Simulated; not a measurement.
# LiCl/SrO: short-period superlattices, part 2 of 4

Wanted: band edges and complex bands along the stacking of LiCl/SrO. The crystals are LiCl rock salt(001) and SrO rock salt(001), on a common net of side 3.677 Å (+1.0 % and +0.0 % against typed lattice constants near PBE's). Layer spacings come from each crystal relaxed along the normal on that net, and the joins take the mean spacing. The stacks are then relaxed. The first steps treat the bulk crystals alone.

PBE DFT, plane waves, PAW files (the session's first sound run).

So far, gap on path (eV): step 3 (the bulk crystal and its band edges, strain 0.0097, crystal …) 6.18.

**5. The bulk crystal and its band edges, strain 0, crystal SrO rock salt(001)**

The band edges of the next crystal.

Input file input.yaml:

```yaml
crystal:
  lattice:
    - [3.677, 0.0, 0.0]
    - [0.0, 3.677, 0.0]
    - [0.0, 0.0, 5.1924046678]
  atoms:
    - { symbol: O, position: [0.0, 0.0, 0.0] }
    - { symbol: Sr, position: [0.5, 0.5, 0.0] }
    - { symbol: O, position: [0.5, 0.5, 0.5] }
    - { symbol: Sr, position: [0.0, 0.0, 0.5] }
kpoints:
  mp_grid: { grid: [8, 8, 6] }
  band_path: { path: [VBM, CBM], npoints: 24 }
scf:
  occupations: { method: fixed }
  max_iter: 120
hamiltonian:
  xc: pbe
output:
  eigenvalues: true
checkpoint:
  write: SrO.run
  compress: false
  write_wavefunctions: false
```

The run is started by

```console
> dft run input.yaml --threads 4 --pin off --max-ram 10240MiB --backend cpu --events-out ev --progress --plain --runs-dir out
```

Numbers of over 12 decimals in the logs are rounded to 6 here.

The log of the run:

```text
[...]
Crystal: 4 atoms, lattice volume = 70.203 Å³
Basis set: ecut = 420 eV, 1393 PW (Γ)
Bands: 20, of which v1, the nominal top of the filled ones, is band 16 counted from 1 (15 counted from 0)
Symmetry: 32 space group operations
[...]
k-points: 60 of 384
[...]
SCF iter   1: F=—  HF=-8229.257252 eV  |F-HF|=—  |Δ(HF+E_count)|=         —  Δρ=4.40e-4  dr2=3.08e-5  ethr=1.77e-3  ⟨swp⟩=5.2  Hψ=5868  notcnv=0  defer=76
[...]
SCF iter   7: F=-8229.257563 eV  HF=-8229.257563 eV  |F-HF|=2.60e-8  |Δ(HF+E_count)|=   3.78e-8  Δρ=6.64e-6  dr2=3.11e-8  ethr=3.13e-10  ⟨swp⟩=8.5  Hψ=5103  notcnv=0
SCF 1 converged in 7 iterations: F = -8229.257563 eV  dr2 = 3.11e-8
[...]
SCF converged after 7 iterations
Free energy (F): -8229.257563 eV
[...]
Internal energy: -8229.257563 eV  (E = F + TS)
E sigma→0 (E₀):  -8229.257563 eV
Fermi energy:    7.592453 eV
[...]
--- Band table (eV; the first three rows and the last of 60) ---
  k-point 0: bands = [... 12 lower, 7.4894, 7.5881, 7.5881, 7.5925, 10.9128, 11.3695, 13.7720, 13.7720]
  k-point 1: bands = [... 12 lower, 7.4753, 7.4753, 7.5543, 7.5543, 11.0387, 11.7585, 13.4515, 14.0582]
  k-point 2: bands = [... 12 lower, 7.4493, 7.4493, 7.4881, 7.4881, 11.4091, 12.5178, 12.7353, 14.1924]
  k-point 59: bands = [... 12 lower, 7.1411, 7.1411, 7.1411, 7.1411, 13.5515, 13.5515, 13.5515, 13.5515]
```

Run time: 2.4 s. Hardware: 4 threads of Arm Neoverse V2, shared host; peak memory 0.34 GiB; 8.8 s of CPU time.

This step gave:

```yaml
free_energy: -8229.2576 eV
fermi_energy: 7.592 eV
gap_on_the_k_mesh: 3.320 eV
gap_on_path: 3.320 eV, by band count; negative where bands overlap
edge_places_on_path: 0, 0 1/A along the path
```

Levels at VBM (eV): -0.46, -0.10, -0.10, 0.00, 0.00, 0.00, 3.32, 3.78, 6.18, 6.18.

The searched edges give 3.32 eV, as on the mesh.

**6. Relaxation, stack LiCl 4 / SrO 4, atomic layers of each crystal 4×4**

System of this step: LiCl (4) / SrO (4). The cell holds 16 atoms: 4 Cl, 4 Li, 4 O and 4 Sr. Cell: a = 3.677 Å, b = 3.677 Å, c = 20.610 Å, α = 90.0°, β = 90.0°, γ = 90.0°. Regions: 0: LiCl, 8 atoms (4 Cl and 4 Li); 1: SrO, 8 atoms (4 O and 4 Sr). The structure's axis is c.

The stack is relaxed at a fixed cell, since the spacings at the joins were only estimated. The total length stays as laid.

Input file input.yaml:

```yaml
crystal:
  lattice:
    - [3.677, 0.0, 0.0]
    - [0.0, 3.677, 0.0]
    - [0.0, 0.0, 20.6103919104]
  atoms:
    - { symbol: Cl, position: [0.0, 0.0, 0.0] }
    - { symbol: Li, position: [0.5, 0.5, 0.0] }
    - { symbol: Cl, position: [0.5, 0.5, 0.1240343054] }
    - { symbol: Li, position: [0.0, 0.0, 0.1240343054] }
    - { symbol: Cl, position: [0.0, 0.0, 0.2480686107] }
    - { symbol: Li, position: [0.5, 0.5, 0.2480686107] }
    - { symbol: Cl, position: [0.5, 0.5, 0.3721029161] }
    - { symbol: Li, position: [0.0, 0.0, 0.3721029161] }
    - { symbol: O, position: [0.0, 0.0, 0.4971029161] }
    - { symbol: Sr, position: [0.5, 0.5, 0.4971029161] }
    - { symbol: O, position: [0.5, 0.5, 0.6230686107] }
    - { symbol: Sr, position: [0.0, 0.0, 0.6230686107] }
    - { symbol: O, position: [0.0, 0.0, 0.7490343054] }
    - { symbol: Sr, position: [0.5, 0.5, 0.7490343054] }
    - { symbol: O, position: [0.5, 0.5, 0.875] }
    - { symbol: Sr, position: [0.0, 0.0, 0.875] }
kpoints:
  mp_grid: { grid: [8, 8, 2] }
scf:
  occupations: { method: fixed }
  max_iter: 120
hamiltonian:
  xc: pbe
output:
  eigenvalues: false
  forces: true
relax:
  f_tol: 0.02
  max_steps: 40
```

The log of the run:

```text
settings of this run that can trade accuracy for cost: output.eigenvalues: false. Do not mix this run's numbers with those of runs without the same settings; the input reference describes each key
[...]
Crystal: 16 atoms, lattice volume = 278.659 Å³
Basis set: ecut = 420 eV, 5453 PW (Γ), exchange–correlation on 50×50×288 points (8 copies of the dense FFT grid, shifted against one another)
Bands: 68, of which v1, the nominal top of the filled ones, is band 52 counted from 1 (51 counted from 0)
Symmetry: 16 space group operations
[...]
k-points: 30 of 128
[...]
SCF iter   1: F=—  HF=-21608.790473 eV  |F-HF|=—  |Δ(HF+E_count)|=         —  Δρ=1.40e-3  dr2=2.02e-2  ethr=1.77e-3  ⟨swp⟩=6.6  Hψ=9022  notcnv=0  defer=391
[...]
SCF iter   6: F=-21608.781859 eV  HF=-21608.781861 eV  |F-HF|=1.28e-6  |Δ(HF+E_count)|=   2.77e-7  Δρ=3.17e-5  dr2=2.28e-6  ethr=7.95e-9  ⟨swp⟩=3.0  Hψ=7191  notcnv=0
SCF 1 converged in 6 iterations: F = -21608.781859 eV  dr2 = 2.28e-6
[...]
relax step   1: F+E_penalty+E_count = -21608.78185927 eV  Δ(F+E_penalty+E_count) = +0.000e0 eV  max|allowed force component| = 2.198e0 eV/Å  Δτ_max = 0.0000 Å  (6 SCF iters, dr2 threshold 1.00e-5 eV, accepted)
[...]
SCF iter   7: F=-21609.182530 eV  HF=-21609.182529 eV  |F-HF|=9.51e-7  |Δ(HF+E_count)|=   1.22e-5  Δρ=2.43e-5  dr2=1.97e-6  ethr=8.07e-8  ⟨swp⟩=4.8  Hψ=5701  notcnv=0
SCF 2 converged in 7 iterations: F = -21609.182530 eV  dr2 = 1.97e-6
relax step   2: F+E_penalty+E_count = -21609.18252987 eV  Δ(F+E_penalty+E_count) = -4.007e-1 eV  max|allowed force component| = 1.209e0 eV/Å  Δτ_max = 0.1948 Å  (7 SCF iters, dr2 threshold 1.00e-4 eV, accepted)
SCF iter   1: F=—  HF=-21609.460418 eV  |F-HF|=—  |Δ(HF+E_count)|=         —  Δρ=1.01e-2  dr2=5.46e-1  ethr=2.32e-3  ⟨swp⟩=5.1  Hψ=5257  notcnv=0  defer=202
[...]
SCF iter   6: F=-21609.290147 eV  HF=-21609.290164 eV  |F-HF|=1.76e-5  |Δ(HF+E_count)|=   5.89e-6  Δρ=9.62e-5  dr2=2.93e-5  ethr=8.79e-8  ⟨swp⟩=3.0  Hψ=7461  notcnv=0
SCF 3 converged in 6 iterations: F = -21609.290147 eV  dr2 = 2.93e-5
[...]
relax step   3: F+E_penalty+E_count = -21609.29014673 eV  Δ(F+E_penalty+E_count) = -1.076e-1 eV  max|allowed force component| = 8.596e-1 eV/Å  Δτ_max = 0.1309 Å  (6 SCF iters, dr2 threshold 9.14e-5 eV, accepted)
[...]
relax step   4: F+E_penalty+E_count = -21609.36686928 eV  Δ(F+E_penalty+E_count) = -7.672e-2 eV  max|allowed force component| = 9.009e-2 eV/Å  Δτ_max = 0.0594 Å  (5 SCF iters, dr2 threshold 1.00e-4 eV, accepted)
[...]
relax step   5: F+E_penalty+E_count = -21609.37471269 eV  Δ(F+E_penalty+E_count) = -7.843e-3 eV  max|allowed force component| = 8.079e-2 eV/Å  Δτ_max = 0.0231 Å  (6 SCF iters, dr2 threshold 5.07e-7 eV, accepted)
[...]
relax step   6: F+E_penalty+E_count = -21609.38409392 eV  Δ(F+E_penalty+E_count) = -9.381e-3 eV  max|allowed force component| = 4.230e-2 eV/Å  Δτ_max = 0.0894 Å  (6 SCF iters, dr2 threshold 4.08e-7 eV, accepted)
[...]
relax step   7: F+E_penalty+E_count = -21609.38508146 eV  Δ(F+E_penalty+E_count) = -9.875e-4 eV  max|allowed force component| = 1.106e-2 eV/Å  Δτ_max = 0.0305 Å  (6 SCF iters, dr2 threshold 4.91e-7 eV, accepted)
[...]
SCF iter   2: F=-21609.385082 eV  HF=-21609.385082 eV  |F-HF|=7.13e-10  |Δ(HF+E_count)|=   9.96e-5  Δρ=4.96e-6  dr2=5.87e-8  ethr=9.62e-11  ⟨swp⟩=3.9  Hψ=8280  notcnv=0
SCF 8 converged in 2 iterations: F = -21609.385082 eV  dr2 = 5.87e-8
relax step   8: F+E_penalty+E_count = -21609.38508158 eV  Δ(F+E_penalty+E_count) = -1.224e-7 eV  max|allowed force component| = 1.107e-2 eV/Å  Δτ_max = 0.0000 Å  (2 SCF iters, accepted)
SCF converged after 2 iterations
Free energy (F): -21609.385082 eV
[...]
Internal energy: -21609.385082 eV  (E = F + TS)
E sigma→0 (E₀):  -21609.385082 eV
Fermi energy:    5.041952 eV
[...]
--- Forces (eV/Å), atoms counted from 1 ---
  atom   1  Cl    -0.00000000     0.00000000     0.00914228
  atom   2  Li    -0.00000000     0.00000000     0.00070959
  atom   3  Cl    -0.00000000     0.00000000     0.00617508
  atom   4  Li    -0.00000000     0.00000000    -0.00441057
  atom   5  Cl    -0.00000000     0.00000000    -0.00617508
  atom   6  Li     0.00000000     0.00000000     0.00441057
  atom   7  Cl    -0.00000000     0.00000000    -0.00914228
  atom   8  Li     0.00000000     0.00000000    -0.00070959
  atom   9  O     -0.00000000     0.00000000     0.01107334
  atom  10  Sr    -0.00000000     0.00000000    -0.00562093
  atom  11  O     -0.00000000     0.00000000    -0.00737733
  atom  12  Sr     0.00000000     0.00000000     0.00189430
  atom  13  O     -0.00000000     0.00000000     0.00737733
  atom  14  Sr     0.00000000     0.00000000    -0.00189430
  atom  15  O     -0.00000000     0.00000000    -0.01107334
  atom  16  Sr    -0.00000000     0.00000000     0.00562093
  max |Σ_I F_I| component: 8.67e-19 eV/Å
--- Relaxed structure (8 steps of the walk, 8 accepted, 0 SCFs on fresh bases) ---
  F+E_penalty+E_count = -21609.38508158 eV   max|allowed force component| = 1.107e-2 eV/Å
  atoms:
    - { symbol: Cl, position: [0, 0, 0.00615679] }
    - { symbol: Li, position: [0.5, 0.5, -0.017608] }
    - { symbol: Cl, position: [0.5, 0.5, 0.123733] }
    - { symbol: Li, position: [0, 0, 0.130205] }
    - { symbol: Cl, position: [0, 0, 0.248370] }
    - { symbol: Li, position: [0.5, 0.5, 0.241898] }
    - { symbol: Cl, position: [0.5, 0.5, 0.365946] }
    - { symbol: Li, position: [0, 0, 0.389710] }
    - { symbol: O, position: [0, 0, 0.497677] }
    - { symbol: Sr, position: [0.5, 0.5, 0.500822] }
    - { symbol: O, position: [0.5, 0.5, 0.624253] }
    - { symbol: Sr, position: [0, 0, 0.623407] }
    - { symbol: O, position: [0, 0, 0.747849] }
    - { symbol: Sr, position: [0.5, 0.5, 0.748696] }
    - { symbol: O, position: [0.5, 0.5, 0.874426] }
    - { symbol: Sr, position: [0, 0, 0.871281] }
[...]
```

It took 39 s on 4 threads; peak memory 0.98 GiB.

The steps of the relaxation:

| step | energy less that of the first step (eV) | largest force component (eV/Å) |
| --- | --- | --- |
| 1 | 0.0000 | 2.1978 |
| 2 | -0.4007 | 1.2095 |
| 3 | -0.5083 | 0.8596 |
| 4 | -0.5850 | 0.0901 |
| 5 | -0.5929 | 0.0808 |
| 6 | -0.6022 | 0.0423 |
| 7 | -0.6032 | 0.0111 |
| 8 | -0.6032 | 0.0111 |

The run keeps the 16 symmetry operations that it works with, so distortions that break them were not tested.

The atoms that moved most (Å):

| atom | dx | dy | dz | length |
| --- | --- | --- | --- | --- |
| Li2 | 0.000 | 0.000 | -0.363 | 0.363 |
| Li8 | 0.000 | 0.000 | 0.363 | 0.363 |
| Li6 | 0.000 | 0.000 | -0.127 | 0.127 |
| Li4 | 0.000 | 0.000 | 0.127 | 0.127 |
| Cl7 | 0.000 | 0.000 | -0.127 | 0.127 |
| Cl1 | 0.000 | 0.000 | 0.127 | 0.127 |
| Sr16 | 0.000 | 0.000 | -0.077 | 0.077 |
| Sr10 | 0.000 | 0.000 | 0.077 | 0.077 |

Numbers from this step:

| Item | Value |
| --- | --- |
| free energy | -21609.3851 eV |
| Fermi energy | 5.042 eV |

The largest force component on a free atom ends at 0.011 eV/Å.

**7. Band edges of the superlattice, atomic layers of each crystal 4×4, k-mesh 8×8×2**

The band edges of this cell are searched, off the mesh as well. The next step's energy window follows from its gap.

Input file input.yaml:

```yaml
crystal:
  lattice:
    - [3.677, 0.0, 0.0]
    - [0.0, 3.677, 0.0]
    - [0.0, 0.0, 20.6103919104]
  atoms:
    - { symbol: Cl, position: [0.0, 0.0, 0.0061567918] }
    - { symbol: Li, position: [0.5, 0.5, -0.0176075637] }
    - { symbol: Cl, position: [0.5, 0.5, 0.1237325764] }
    - { symbol: Li, position: [0.0, 0.0, 0.1302046081] }
    - { symbol: Cl, position: [0.0, 0.0, 0.2483703397] }
    - { symbol: Li, position: [0.5, 0.5, 0.241898308] }
    - { symbol: Cl, position: [0.5, 0.5, 0.3659461243] }
    - { symbol: Li, position: [0.0, 0.0, 0.3897104798] }
    - { symbol: O, position: [0.0, 0.0, 0.4976768968] }
    - { symbol: Sr, position: [0.5, 0.5, 0.5008218963] }
    - { symbol: O, position: [0.5, 0.5, 0.6242534853] }
    - { symbol: Sr, position: [0.0, 0.0, 0.6234069043] }
    - { symbol: O, position: [0.0, 0.0, 0.7478494308] }
    - { symbol: Sr, position: [0.5, 0.5, 0.7486960118] }
    - { symbol: O, position: [0.5, 0.5, 0.8744260193] }
    - { symbol: Sr, position: [0.0, 0.0, 0.8712810198] }
kpoints:
  mp_grid: { grid: [8, 8, 2] }
  band_path: { path: [VBM, CBM], npoints: 24 }
scf:
  occupations: { method: fixed }
  max_iter: 120
hamiltonian:
  xc: pbe
output:
  eigenvalues: true
  write_potential: true
  write_density: true
  volumetric_format: npy
  elf: true
```

The log of the run:

```text
[...]
Crystal: 16 atoms, lattice volume = 278.659 Å³
Basis set: ecut = 420 eV, 5453 PW (Γ)
Bands: 68, of which v1, the nominal top of the filled ones, is band 52 counted from 1 (51 counted from 0)
Symmetry: 16 space group operations
[...]
k-points: 30 of 128
[...]
SCF iter   1: F=—  HF=-21609.392602 eV  |F-HF|=—  |Δ(HF+E_count)|=         —  Δρ=1.05e-3  dr2=3.15e-2  ethr=1.77e-3  ⟨swp⟩=6.4  Hψ=8848  notcnv=0  defer=382
[...]
SCF iter   8: F=-21609.385163 eV  HF=-21609.385163 eV  |F-HF|=1.76e-8  |Δ(HF+E_count)|=   1.76e-7  Δρ=2.58e-6  dr2=1.64e-8  ethr=9.62e-11  ⟨swp⟩=18.4  Hψ=11996  notcnv=0
SCF 1 converged in 8 iterations: F = -21609.385163 eV  dr2 = 1.64e-8
[...]
SCF converged after 8 iterations
Free energy (F): -21609.385163 eV
[...]
Internal energy: -21609.385163 eV  (E = F + TS)
E sigma→0 (E₀):  -21609.385163 eV
Fermi energy:    5.041947 eV
[...]
--- Band table (eV; the first three rows and the last of 30) ---
  k-point 0: bands = [... 48 lower, 5.0337, 5.0337, 5.0419, 5.0419, 8.3000, 8.9351, 8.9891, 9.7897, ... 12 higher]
  k-point 1: bands = [... 48 lower, 5.0343, 5.0343, 5.0412, 5.0412, 8.3000, 8.9351, 9.0041, 9.7272, ... 12 higher]
  k-point 2: bands = [... 48 lower, 4.7522, 4.7651, 4.8851, 4.8915, 8.6959, 9.2959, 9.4366, 10.1529, ... 12 higher]
  k-point 29: bands = [... 48 lower, 4.7768, 4.7768, 4.8288, 4.8288, 8.5760, 8.5760, 9.7284, 9.7284, ... 12 higher]
```

Elapsed: 34 s, on 4 threads; peak memory 1 GiB; 2.2 min of CPU time.

Numbers from this step:

```
free energy         : -21609.3852 eV
gap on the k-mesh   : 3.258 eV
gap on path         : 3.258 eV, by band count; negative where bands overlap
edge places on path : 6.62e-4, 0 1/A along the path
```

Electronic bands along the path, in eV, zero at the Fermi level (highest filled level under fixed occupations); v1 is the highest filled band, c1 the lowest empty one:

| point | v4 | v3 | v2 | v1 | c1 | c2 | c3 | c4 |
| --- | --- | --- | --- | --- | --- | --- | --- | --- |
| VBM | -0.01 | -0.01 | 0.00 | 0.00 | 3.26 | 3.89 | 3.95 | 4.75 |
| halfway | -0.01 | -0.01 | 0.00 | 0.00 | 3.26 | 3.89 | 3.95 | 4.75 |
| CBM | -0.01 | -0.01 | 0.00 | 0.00 | 3.26 | 3.89 | 3.95 | 4.75 |

ELF in the ca plane at fractional y = 0.000, with atoms of Cl and Li and O and Sr within 0.2 Å of it. It is the smooth field of the valence electrons, not physical close to the nuclei.

Ten even steps from '0' (0.12 × 1e-1) to '9' (9.84 × 1e-1), each cell a mean:
```
57884059713887578840079604786774178448615866
88862001102788888620002003678873048888404788
87630000000367886300000001356642014654002566
43200000000024442000000000112110000000000111
00000000000000000000000000000000000000000000
21000000000011210000000000000000000000000000
76410000000256764100000000234431001331001344
88751000001578887510000002577763037886203677
78873026402788788730037303787874168778515877
26884079913886368850189814774574177127615854
```
Columns run along c (16.0 Å, from fractional 0.00 to 0.78 of the cell), rows up along a (3.7 Å). Atoms in or near the plane, at fractional coordinates: Cl at (0.01, 0.00), Li at (0.13, 0.00), Cl at (0.25, 0.00), Li at (0.39, 0.00), O at (0.50, 0.00), Sr at (0.62, 0.00), O at (0.75, 0.00).

Electrostatic potential energy in the ca plane at fractional y = 0.000, with atoms of Cl and Li and O and Sr within 0.2 Å of it. With pseudopotentials it is smooth inside the atoms' cores, unlike the true potential.

Ten even steps from '0' (-48 eV) to '9' (11 eV), each cell a mean:
```
89864479961015999853589941379850001799512798
99987789985458999987799986799873125899877998
99999999999899999999999999999987778899999999
99999999999999999999999999999999889999999999
99999999999999999999999999999999999999999999
99999999999999999999999999999999999999999999
99999999999999999999999999999988888999999999
99998899997679999988899999999986457899999999
89975589973127999865689963589861003799634898
89863369951005999842479830279840001699301698
```
Columns run along c (16.0 Å, from fractional 0.06 to 0.83 of the cell; values clipped at the 3rd and 97th percentile), rows up along a (3.7 Å). Atoms in or near the plane, at fractional coordinates: Li at (0.13, 0.00), Cl at (0.25, 0.00), Li at (0.39, 0.00), O at (0.50, 0.00), Sr at (0.62, 0.00), O at (0.75, 0.00).

Valence density in the ca plane at fractional y = 0.000, with atoms of Cl and Li and O and Sr within 0.2 Å of it. It is the smooth field of the valence electrons, not physical close to the nuclei.

Ten steps, logarithmic in the rise over the least value, from '0' (0.0 e/Å³) to '9' (7.7 e/Å³), each cell a mean:
```
56641158721366565310168722479863257777424689
66431013201246664210013201356642136765312466
44210000000124442100000000123321013443101233
21100000000011211000000000011110001111000111
00000000000000000000000000000000000000000000
11000000000001110000000000000000000000000000
32210000000122321000000000112210012222001122
55420001000235553200001001245431124654212345
66531036511356665310046512468753246776423678
26642179832466366310279832589963357777534799
```
Columns run along c (16.0 Å, from fractional 0.00 to 0.78 of the cell), rows up along a (3.7 Å). Atoms in or near the plane, at fractional coordinates: Cl at (0.01, 0.00), Li at (0.13, 0.00), Cl at (0.25, 0.00), Li at (0.39, 0.00), O at (0.50, 0.00), Sr at (0.62, 0.00), O at (0.75, 0.00).

The searched edges give 3.26 eV, as on the mesh.

(Part 2 of 4 ends here.)

[Logs are printed without paths, hosts, clocks, repeated set-up lines and the standing remarks that a program may print on its own settings, such as how far it seeks lower states.]

[Hosts, paths, dates, database ids (printed as entryN), source tags and the programs' standing remarks are cut or masked in the printed files.]
